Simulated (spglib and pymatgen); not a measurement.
# YWN3: one structure

An unreduced description of a crystal follows.

```cif
data_N6W2Y2
_chemical_formula_sum 'N6 W2 Y2'
_space_group_name_H-M_alt 'P 1'
_space_group_IT_number 1
_cell_length_a 6.77738
_cell_length_b 3.64212
_cell_length_c 8.97087
_cell_angle_alpha 113.953
_cell_angle_beta 85.101
_cell_angle_gamma 57.494
loop_
_space_group_symop_operation_xyz
  'x, y, z'
loop_
_atom_site_label
_atom_site_type_symbol
_atom_site_fract_x
_atom_site_fract_y
_atom_site_fract_z
_atom_site_occupancy
N1 N 0.94546 0.77389 0.38354 1
N2 N 0.98415 0.49151 0.63985 1
N3 N 0.06953 0.08655 0.82027 1
N4 N 0.10822 0.80417 0.07658 1
N5 N 0.62847 0.27405 0.06671 1
N6 N 0.42521 0.30401 0.39341 1
W1 W 0.09172 0.79379 0.54970 1
W2 W 0.96196 0.78427 0.91042 1
Y1 Y 0.32866 0.13696 0.12981 1
Y2 Y 0.72502 0.44110 0.33031 1
```

Determine the space group and list the independent atoms.

Monoclinic, point group 2/m, Pearson symbol mP10; the primitive cell holds 10 atoms. Sites, in one of the equivalent choices of origin:

Space group P2₁/m (No. 11); a = 5.7156 Å, b = 3.6421 Å, c = 7.9350 Å, α = γ = 90.00°, β = 108.26°

| atom | site | symmetry | x | y | z |
|---|---|---|---|---|---|
| Y | 2e | m | 0.2984 | 0.2500 | 0.6003 |
| W | 2e | m | 0.1155 | 0.2500 | 0.1804 |
| N | 2e | m | 0.0617 | 0.7500 | 0.6634 |
| N | 2e | m | 0.4279 | 0.2500 | 0.3465 |
| N | 2e | m | 0.1329 | 0.7500 | 0.0902 |

Structure: Materials Project mp-989645, relaxed with DFT. By spglib and pymatgen, symprec 0.01 Å.
